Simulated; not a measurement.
# Minibands of ZnSe/BeTe superlattices, part 5 of 5

Aim: gap, minibands and decay constants of ZnSe/BeTe superlattices of several periods. The crystals are ZnSe zinc blende(111) and BeTe zinc blende(111), on a common net of side 4.059 Å (+0.0 % and +1.4 % against typed lattice constants near PBE's). Layer spacings come from each crystal relaxed along the normal on that net, and the joins take the mean spacing. The stacks are then relaxed. The first steps treat the bulk crystals alone. PBEsol has lattice constants of its own, so the true strain differs.

PBEsol DFT, plane waves, PAW files (the session's first sound run).

So far, gap on path (eV): step 3 (the bulk crystal and its band edges, strain 0.0001, crystal ZnSe zinc …) 1.02; step 5 (the bulk crystal and its band edges, strain 0.0142, crystal BeTe zinc …) 1.73; step 7 (band edges of the superlattice, atomic layers of each crystal 4×8) 1.51; step 10 (band edges of the superlattice, atomic layers of each crystal 6×6) 1.37.

### Step 13. Band edges of the superlattice, atomic layers of each crystal 8×8

Another period, with its own band edges.

File input.yaml:

```yaml
crystal:
  lattice:
    - [4.059, 0.0, 0.0]
    - [-2.0295, 3.515197114, 0.0]
    - [-2.0295, 1.1717323713, 25.6542995589]
  atoms:
    - { symbol: Se, position: [-0.0014421882, 0.0014421882, -0.0043262405] }
    - { symbol: Zn, position: [0.3419903998, 0.6580096002, 0.0259715594] }
    - { symbol: Se, position: [0.3736808505, 0.6263191495, 0.1210430797] }
    - { symbol: Zn, position: [0.7170767881, 0.2829232119, 0.1512309099] }
    - { symbol: Se, position: [0.748784673, 0.251215327, 0.2463541341] }
    - { symbol: Zn, position: [0.0921589347, -0.0921589347, 0.2764768611] }
    - { symbol: Se, position: [0.1238799345, -0.1238799345, 0.3716398603] }
    - { symbol: Zn, position: [0.4673563147, 0.5326436853, 0.4020690006] }
    - { symbol: Te, position: [0.501493863, 0.498506137, 0.5044812351] }
    - { symbol: Be, position: [0.844776702, 0.155223298, 0.5343297219] }
    - { symbol: Te, position: [0.8763678454, 0.1236321546, 0.6291031295] }
    - { symbol: Be, position: [0.2197685902, -0.2197685902, 0.6593053706] }
    - { symbol: Te, position: [0.2513225195, -0.2513225195, 0.7539672893] }
    - { symbol: Be, position: [0.5947250341, 0.4052749659, 0.784174853] }
    - { symbol: Te, position: [0.6262748246, 0.3737251754, 0.8788244709] }
    - { symbol: Be, position: [0.9698103947, 0.0301896053, 0.9094312068] }
kpoints:
  mp_grid: { grid: [8, 8, 2] }
  band_path: { path: [VBM, CBM], npoints: 24 }
scf:
  occupations: { method: fixed }
  max_iter: 120
hamiltonian:
  xc: pbesol
output:
  eigenvalues: true
  write_potential: true
  write_density: true
  volumetric_format: npy
```

Launch:

```sh
$ dft run input.yaml --threads 4 --pin off --max-ram 8192MiB --backend cpu --events-out ev --progress --plain --runs-dir out
```

Numbers of over 12 decimals in the logs are rounded to 6 here.

Log:

```text
Warning: the atoms were moved onto the symmetric positions of the space group found under crystal.symmetry.tolerance 1.0e-5 (fractional; no operation is sought that the atoms, as they stand in a round, miss by more than twice it, and no atom is moved by as much as it), and the run uses the moved positions. Before a round's move an operation carried an atom to 2.21e-6 Å from where it should land, the largest such dist [...]
[...]
--- Band table (eV; the first three rows and the last of 42) ---
  k-point 0: bands = [... 88 lower, 6.6040, 6.8792, 6.8792, 6.8932, 8.1759, 8.7749, 8.8741, 8.9034, ... 15 higher]
  k-point 1: bands = [... 88 lower, 6.6222, 6.6222, 6.8758, 6.8758, 8.3130, 8.7239, 8.8437, 8.9137, ... 15 higher]
  k-point 2: bands = [... 88 lower, 6.2141, 6.4388, 6.7228, 6.7536, 8.9583, 9.4193, 9.5753, 9.6291, ... 15 higher]
  k-point 41: bands = [... 88 lower, 5.5807, 5.6380, 5.7949, 5.8693, 9.0835, 9.2855, 9.3843, 9.6755, ... 15 higher]
[key lines of the parts left out:]
SCF converged after 9 iterations
Free energy (F): -62796.033581 eV
Fermi energy:    6.893186 eV
```

It took 4 min on 4 threads of Arm Neoverse V2, shared host; peak memory 2.1 GiB.

The searched edges give 1.28 eV, as on the mesh.

Between step 7 and this run (16 atoms and atomic layers of each crystal 8×8) the value for the gap on path moves from 1.51 eV to 1.28 eV.

### Step 14. Minibands and complex bands along the stacking, atomic layers of each crystal 8×8

This step: PBEsol DFT, plane waves, PAW files; complex bands by layer matching along the plane's normal.

The whole cell is now the period, so open channels are minibands and Im kz is the decay through the stack.

Edit input.yaml of step 13 so:

```diff
@@ -24,3 +24,2 @@
   mp_grid: { grid: [8, 8, 2] }
-  band_path: { path: [VBM, CBM], npoints: 24 }
 scf:
@@ -32,4 +31,6 @@
   eigenvalues: true
-  write_potential: true
-  write_density: true
-  volumetric_format: npy
+  transmission:
+    leads: [[0, 0]]
+    kpoints: [[0.0, 0.0], [-0.0208, 0.0104]]
+    e_range: [-1.5, 2.78]
+    de: 0.06
```

Log:

```text
[...]
Crystal: 16 atoms, lattice volume = 366.040 Å³
Basis set: ecut = 420 eV, 7117 PW (Γ)
Bands: 111, of which v1, the nominal top of the filled ones, is band 92 counted from 1 (91 counted from 0)
Symmetry: 2 space group operations
k-points: 42 of 128 (time reversal used)
[...]
k-point 2: bands = [... 88 lower, 6.2141, 6.4388, 6.7228, 6.7536, 8.9583, 9.4193, 9.5753, 9.6291, ... 15 higher]
  k-point 41: bands = [... 88 lower, 5.5807, 5.6380, 5.7949, 5.8693, 9.0835, 9.2855, 9.3843, 9.6755, ... 15 higher]
--- Transmission ---
  basis      : 121 plane waves across, 32 finite elements along
  points     : 2, as listed
[...]
channels       : 0.000000e0 a spin
[...]
slowest decay  : 0.0976 /Å at (0.0000, 0.0000)
[key lines of the parts left out:]
SCF converged after 9 iterations
Free energy (F): -62796.033581 eV
Fermi energy:    6.893186 eV
```

Wall time 62 s (4 threads); peak memory 1.7 GiB; 4.1 min of CPU time.

At the listed wavevectors the last open channel is at -0.00 eV and the next at +1.32 eV on the grid. At +0.66 eV, the grid energy nearest the filling level (the middle of the gap on the SCF mesh), the slowest state at the listed wavevectors decays with κ = 0.0976 Å⁻¹, its amplitude falling by e over 10 Å.

### Step 15. The same cell, other settings

This step: PBEsol DFT, plane waves, PAW files; complex bands by layer matching along the plane's normal; changed: magnetization = null, total_charge = -1.

This run repeats an earlier one, its twin (the minibands run), with one setting changed (total_charge; files written aside). It is meant to test what a charged cell does.

Edit input.yaml of step 14 so:

```diff
@@ -36 +36,2 @@
     de: 0.06
+total_charge: -1
```

Log:

```text
Error: inconsistent input (scf.occupations.method, magnetization): a σ = 0 step fill (method: fixed, or a smearing width below the step floor) cannot realise an odd electron count (185) without a locked total moment — the per-k integer fill puts the same N_el/2 bands in each spin channel; set magnetization.spin_polarized: true with magnetization.spin_locking.lock_magnetization: hard and an odd magnetization.initial_magnetization (the unpaired electron then fills one channel), or use a smearing method with a finite width, such as fermi_dirac
```

The job ended after 0.1 s (4 threads; peak memory 0.099 GiB).

The run ended with an error.

The program's message: “Error: inconsistent input (scf.occupations.method, magnetization): a σ = 0 step fill (method: fixed, or a smearing width below the step floor) cannot realise an odd electron count (185) without a lock …”

### Step 16. Summary of results

* gap, 4+8 layers: 1.51 eV
* gap, 6+6 layers: 1.37 eV
* gap, 8+8 layers: 1.28 eV
* least decay at +0.78 eV, listed points, 4+8 layers: 0.113 Å⁻¹
* least decay at +0.66 eV, listed points, 6+6 layers: 0.0999 Å⁻¹
* least decay at +0.66 eV, listed points, 8+8 layers: 0.0976 Å⁻¹

The gap is smallest for 8+8 layers and largest for 4+8, a spread of 0.23 eV (1.28 to 1.51 eV). Only the first crystal's layer differs between these two. Thickening the first crystal alone, from 4 to 8 planes, takes the gap from 1.51 to 1.28 eV. A semilocal functional narrows gaps.

[Logs are printed without paths, hosts, clocks, repeated set-up lines and the standing remarks that a program may print on its own settings, such as how far it seeks lower states.]

[Hosts, paths, dates, database ids (printed as entryN), source tags and the programs' standing remarks are cut or masked in the printed files.]
